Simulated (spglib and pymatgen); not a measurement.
A powder of AlTl(SO$_{4}$)$_{2}$ is trigonal.

Simulated powder pattern, Cu Kα, λ = 1.54184 Å (kinematic, ideal powder, no thermal factors, no anomalous dispersion; the 18 strongest lines at most, above 1 %, up to 2θ = 90°):

```json
[
 {"2θ (°)": "10.41", "I/Imax (%)": "24"},
 {"2θ (°)": "20.82", "I/Imax (%)": "60"},
 {"2θ (°)": "20.91", "I/Imax (%)": "13"},
 {"2θ (°)": "23.33", "I/Imax (%)": "100"},
 {"2θ (°)": "29.67", "I/Imax (%)": "96"},
 {"2θ (°)": "31.59", "I/Imax (%)": "18"},
 {"2θ (°)": "36.47", "I/Imax (%)": "37"},
 {"2θ (°)": "38.03", "I/Imax (%)": "31"},
 {"2θ (°)": "38.13", "I/Imax (%)": "22"},
 {"2θ (°)": "42.41", "I/Imax (%)": "19"},
 {"2θ (°)": "43.74", "I/Imax (%)": "21"},
 {"2θ (°)": "47.69", "I/Imax (%)": "28"},
 {"2θ (°)": "47.83", "I/Imax (%)": "22"},
 {"2θ (°)": "49.00", "I/Imax (%)": "12"},
 {"2θ (°)": "57.26", "I/Imax (%)": "14"},
 {"2θ (°)": "58.22", "I/Imax (%)": "15"},
 {"2θ (°)": "61.49", "I/Imax (%)": "24"},
 {"2θ (°)": "61.61", "I/Imax (%)": "13"}
]
```

What lattice and cell parameters give these lines?

Centring P, a = b = 4.928 Å, c = 8.497 Å, α = β = 90.00°, γ = 120.00°. Lines: 10.41° (0001), 20.82° (1 0 -1 0), 20.91° (0002), 23.33° (1 0 -1 1)+(0 1 -1 1), 29.67° (0 1 -1 2)+(1 0 -1 2), 31.59° (0003), 36.47° (1 1 -2 0), 38.03° (1 1 -2 1), 38.13° (1 0 -1 3)+(0 1 -1 3), 42.41° (1 1 -2 2), 43.74° (0 2 -2 1)+(2 0 -2 1), 47.69° (0 2 -2 2)+(2 0 -2 2), 47.83° (1 0 -1 4)+(0 1 -1 4), 49.00° (1 1 -2 3), 57.26° (1 1 -2 4), 58.22° (2 1 -3 1)+(1 2 -3 1), 61.49° (1 2 -3 2)+(2 1 -3 2), 61.61° (0 2 -2 4)+(2 0 -2 4). The structure behind the pattern has space group P321 (No. 150); the lines alone need not fix it.

Coordinates from mp-1214834 of the Materials Project (computed, not measured). Analysis: spglib and pymatgen, 0.01 Å.
